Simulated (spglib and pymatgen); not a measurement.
Space group Pnma (No. 62); a = 6.828 Å, b = 3.982 Å, c = 8.125 Å, α = β = γ = 90.00°

```
atom  site  symmetry       x       y       z
----  ----  --------  ------  ------  ------
Lu      4c       .m.  0.0497  0.2500  0.6828
Zn      4c       .m.  0.1299  0.2500  0.0622
Pt      4c       .m.  0.2445  0.2500  0.3739
```

Task: Describe the stacking of atomic layers parallel to (110) and the surface mesh of an ideal cut.

Result: Surface mesh 7.904 Å × 8.125 Å, angle 90.0°, area 64.22 Å². The stacking repeats (up to a lateral shift) every 3.440 Å. Layers (atoms within 0.1 Å grouped), per mesh:

```
layer  height (Å)  atoms  gap to next (Å)
-----  ----------  -----  ---------------
1            0.02    Pt2             0.41
2            0.43     Zn             0.28
3            0.71     Lu             0.34
4            1.05     Lu             0.28
5            1.33     Zn             0.41
6            1.74    Pt2             0.41
7            2.15     Zn             0.28
8            2.43     Lu             0.34
9            2.77     Lu             0.28
10           3.05     Zn             0.41
```

Coordinates from mp-1210625 of the Materials Project (computed, not measured). Analysis: spglib and pymatgen, 0.01 Å.
